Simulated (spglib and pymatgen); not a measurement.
Space group Fddd, origin choice 1 (No. 70); a = 6.5069 Å, b = 9.1577 Å, c = 10.0369 Å, α = β = γ = 90.00°

| atom | site | symmetry | x | y | z |
|---|---|---|---|---|---|
| Pr | 8a | 222 | 0.0000 | 0.0000 | 0.0000 |
| B | 16f | .2. | 0.0000 | 0.3194 | 0.0000 |
| Ru | 16g | ..2 | 0.0000 | 0.0000 | 0.3635 |

How many optical modes are there at Γ, of which symmetry, and which show in IR and Raman spectra?

Point group mmm, 10 atoms in the primitive cell, 30 modes. Γ = 2Ag + 4B1g + 4B2g + 5B3g + 2Au + 4B1u + 4B2u + 5B3u. Acoustic: B1u + B2u + B3u. IR active: 3B1u + 3B2u + 4B3u. Raman active: 2Ag + 4B1g + 4B2g + 5B3g. Silent: 2Au. (Labels as in phonopy's character tables, standard setting.)

Which tensor components does the point group allow?


```
Quantity                                                                                Value
------------------------  -------------------------------------------------------------------
Point group                                                                               mmm
Centre of inversion                                                                       yes
Chiral (Sohncke) group                                                                     no
Spontaneous polarisation                                                            forbidden
Dielectric tensor                                       3 independent; non-zero ε11, ε22, ε33
Piezoelectric tensor                                                                 all zero
Elastic tensor            9 independent; non-zero C11, C12, C13, C22, C23, C33, C44, C55, C66
```

(Cartesian frame: a along x, b in the xy plane; Voigt indices.)

Structure: Materials Project mp-975729, relaxed with DFT. Analysis: spglib and pymatgen, 0.01 Å.
